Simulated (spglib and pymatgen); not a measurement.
This cell was written in a non-standard basis with a shifted origin.

```
MnCoO3
1.0
   -2.46296     4.26597     0.00000
    2.46296     1.42199     4.57795
    2.46296    -1.42199    -4.57795
Co Mn O
2 2 6
Direct
  0.03911   0.41186   0.28481
  0.75427   0.69670   0.71514
  0.23879   0.21218   0.68418
  0.55459   0.89638   0.31578
  0.62235   0.49315   0.17244
  0.17103   0.61541   0.82752
  0.83556   0.00108   0.21319
  0.95782   0.10748   0.78677
  0.34349   0.82862   0.50791
  0.44989   0.27994   0.49205
```

What is the symmetry of this crystal? Give space group, standard cell and sites.

Trigonal, point group -3, Pearson symbol hR10; the primitive cell holds 10 atoms. Sites, in one of the equivalent choices of origin:

Space group R-3, hexagonal axes (No. 148); a = b = 4.9259 Å, c = 13.7339 Å, α = β = 90.00°, γ = 120.00°

```json
[
 {"atom": "Mn", "site": "6c", "symmetry": "3.", "x": "0.0000", "y": "0.0000", "z": "0.1579"},
 {"atom": "Co", "site": "6c", "symmetry": "3.", "x": "0.0000", "y": "0.0000", "z": "0.3576"},
 {"atom": "O", "site": "18f", "symmetry": "1", "x": "0.3501", "y": "0.0356", "z": "0.0888"}
]
```

Coordinates from mp-20641 of the Materials Project (computed, not measured). Worked out with spglib and pymatgen to 0.01 Å.
